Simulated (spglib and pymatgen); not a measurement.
Simulated powder pattern, Cu Kα, λ = 1.54184 Å (kinematic, ideal powder, no thermal factors, no anomalous dispersion; the 14 strongest lines at most, above 1 %, up to 2θ = 90°):

| 2θ (°) | I/Imax (%) |
|---|---|
| 36.89 | 100 |
| 42.62 | 33 |
| 43.33 | 16 |
| 61.85 | 10 |
| 62.40 | 20 |
| 74.24 | 24 |
| 75.25 | 11 |
| 78.51 | 10.0 |

### Question
Which structure gives this pattern?
(A) Mg13Al16, I-43m (No. 217), a = b = c = 10.4234 Å, α = β = γ = 90.00°
(B) MgSe, F-43m (No. 216), a = b = c = 5.9379 Å, α = β = γ = 90.00°
(C) MgAl, P4/mmm (No. 123), a = b = 3.0001 Å, c = 4.1765 Å, α = β = γ = 90.00°
(D) AlN, F-43m (No. 216), a = b = c = 4.3680 Å, α = β = γ = 90.00°

### Answer
C, MgAl, P4/mmm (No. 123), a = b = 3.0001 Å, c = 4.1765 Å, α = β = γ = 90.00°

Other candidates: Mg13Al16, DFT-relaxed, Materials Project mp-1194114; MgSe, DFT-relaxed, Materials Project mp-13031; AlN, DFT-relaxed, Materials Project mp-1700.

Structure: Materials Project mp-1039141, relaxed with DFT. By spglib and pymatgen, symprec 0.01 Å.
